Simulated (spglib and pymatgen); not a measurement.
```yaml
crystal:
  lattice:
    - [1.98203, 1.14433, 10.29497]
    - [-1.98203, 1.14433, 10.29497]
    - [0.00000, -2.28866, 10.29497]
  atoms:
    - { symbol: Sm, position: [0.61929, 0.61929, 0.61929] }
    - { symbol: Sm, position: [0.38071, 0.38071, 0.38071] }
    - { symbol: Zn, position: [0.80370, 0.80370, 0.80370] }
    - { symbol: Zn, position: [0.19630, 0.19630, 0.19630] }
    - { symbol: P, position: [0.88682, 0.88682, 0.88682] }
    - { symbol: P, position: [0.11318, 0.11318, 0.11318] }
    - { symbol: O, position: [0.30519, 0.30519, 0.30519] }
    - { symbol: O, position: [0.69481, 0.69481, 0.69481] }
```

### Question
Compute the reciprocal basis b1, b2, b3 (a_i·b_j = 2π δ_ij).

### Answer
rows in 1/Å:
```
 1.5850   0.9151   0.2034
-1.5850   0.9151   0.2034
 0.0000  -1.8302   0.2034
```

Zone volume 1.771 Å⁻³.

### Question
Reduce the Γ-centred 10×10×10 Monkhorst–Pack mesh by symmetry and time reversal: how many points are left?

### Answer
116 of 1000.

Coordinates from mp-550820 of the Materials Project (computed, not measured). (spglib and pymatgen; tolerance 0.01 Å.)
